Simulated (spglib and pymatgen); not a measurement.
## Nd2O3 structure problem

This cell was written in a non-standard basis with a shifted origin.

```cif
data_Nd2O3
_chemical_formula_sum 'Nd2 O3'
_space_group_name_H-M_alt 'P 1'
_space_group_IT_number 1
_cell_length_a 7.14466
_cell_length_b 7.14466
_cell_length_c 3.84716
_cell_angle_alpha 122.579
_cell_angle_beta 74.381
_cell_angle_gamma 55.592
loop_
_space_group_symop_operation_xyz
  'x, y, z'
loop_
_atom_site_label
_atom_site_type_symbol
_atom_site_fract_x
_atom_site_fract_y
_atom_site_fract_z
_atom_site_occupancy
Nd1 Nd 0.19943 0.77579 0.25663 1
Nd2 Nd 0.86610 0.61341 0.76091 1
O1 O 0.53277 0.19460 0.00877 1
O2 O 0.19943 0.17309 0.65393 1
O3 O 0.86610 0.21611 0.36361 1
```

Find the space group, the conventional cell and the occupied Wyckoff positions.

Trigonal, point group -3m, Pearson symbol hP5; the primitive cell holds 5 atoms. Sites, in one of the equivalent choices of origin:

Space group P-3m1 (No. 164); a = b = 3.8472 Å, c = 6.0204 Å, α = β = 90.00°, γ = 120.00°

```tsv
atom	site	symmetry	x	y	z
Nd	2d	3m.	0.3333	0.6667	0.2479
O	2d	3m.	0.6667	0.3333	0.3548
O	1a	-3m.	0.0000	0.0000	0.0000
```

Structure: Materials Project mp-2763, relaxed with DFT. Worked out with spglib and pymatgen to 0.01 Å.
